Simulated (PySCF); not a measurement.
Gas-phase reaction: 3 GaNH₂ + 3 HCl = GaCl₃ + 2 GaH₃ + 3 NH

Method: PySCF energies (xtb for GFN2) plus ideal-gas RRHO corrections (1 bar). † marks an energy on the PBE0/def2-TZVP geometry and frequencies; other levels use their own. MP2 and CCSD(T) freeze the core. Open shells (unrestricted): NH (multiplicity 3); the rest are closed-shell singlets. GFN2 has no spin-polarisation term. Ga: all electrons, no relativistic terms. GaNH₂, GaH₃: computed as isolated molecules; such fragments, hydroxides, amides, oligomers or adducts are transient or little studied in the gas. MP2 isn't extrapolated to the basis-set limit; its ΔH°(298 K) is 788.9 kJ in def2-SVP and 890.9 kJ in def2-TZVPP. CCSD(T) isn't extrapolated to the basis-set limit; its ΔH°(298 K) is 753.1 kJ in def2-SVP and 826.6 kJ in def2-TZVPP. The harmonic model lacks anharmonicity and excited electronic states, which grow with temperature; levels with a mode under 35 cm⁻¹ are left out.

```
level               ΔE electronic, kJ  ΔH°(298 K), kJ  ΔS°(298 K), J/K  ΔG°(1200 K), kJ
------------------  -----------------  --------------  ---------------  ---------------
BLYP/def2-TZVP†                  1021             956               -9              954
CCSD(T)/def2-SVP†                 819             753               -9              751
GFN2-xTB                         1561            1498               -3             1484
MP2/def2-TZVPP†                   957             891               -9              889
PBE/def2-SVP                      996             932               -8              929
PBE0/def2-QZVP†                   939             873               -9              871
PBE0/def2-SVP†                    896             830               -9              828
PBE0/def2-TZVP                    917             851               -9              849
ωB97X-V/def2-TZVP†                903             837               -9              835
```
ΔH° is lowest at CCSD(T)/def2-SVP† and highest at GFN2-xTB. No reference value is set beside these.
